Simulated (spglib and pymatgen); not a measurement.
This cell was written in a non-standard basis with a shifted origin.

```
CELL_PARAMETERS angstrom
     -5.37139     0.00000     0.00000
     -2.68569     4.65176    -7.37758
     -5.37139     0.00000    -7.37758
ATOMIC_POSITIONS crystal
  H  0.38635 0.45899 0.98530
  H  0.58265 0.10949 0.78900
  H  0.28165 0.45899 0.43950
  H  0.93215 0.80849 0.09000
  Mg 0.99960 0.79044 0.37205
  Mg 0.66815 0.12754 0.03495
  Mg 0.33670 0.45899 0.70350
  O  0.69200 0.45899 0.16820
  O  0.46550 0.12364 0.90615
  O  0.20345 0.94754 0.67965
  O  0.51745 0.45899 0.85420
  O  0.13620 0.45899 0.57080
  O  0.71490 0.97044 0.65675
  O  0.17142 0.79233 0.53357
  O  0.83809 0.12566 0.20024
  O  0.80085 0.79434 0.23545
  Si 0.61989 0.12566 0.41844
  Si 0.95322 0.79233 0.75177
```

### Question
Find the space group, the conventional cell and the occupied Wyckoff positions.

### Answer
Trigonal, point group 3m, Pearson symbol hP18; the primitive cell holds 18 atoms. Sites, in one of the equivalent choices of origin:

Space group P31m (No. 157); a = b = 5.371 Å, c = 7.378 Å, α = β = 90.00°, γ = 120.00°

| atom | site | symmetry | x | y | z |
|---|---|---|---|---|---|
| Mg | 3c | ..m | 0.6685 | 0.6685 | 0.4588 |
| Si | 2b | 3.. | 0.3333 | 0.6667 | 0.0772 |
| H | 1a | 3.m | 0.0000 | 0.0000 | 0.1770 |
| H | 3c | ..m | 0.3495 | 0.3495 | 0.7228 |
| O | 1a | 3.m | 0.0000 | 0.0000 | 0.3081 |
| O | 2b | 3.. | 0.3333 | 0.6667 | 0.2954 |
| O | 3c | ..m | 0.4885 | 0.4885 | 0.9941 |
| O | 3c | ..m | 0.3353 | 0.3353 | 0.5915 |

The structure is the DFT-relaxed one (GGA, GGA+U or r2SCAN) of Materials Project entry mp-23764. (spglib and pymatgen; tolerance 0.01 Å.)
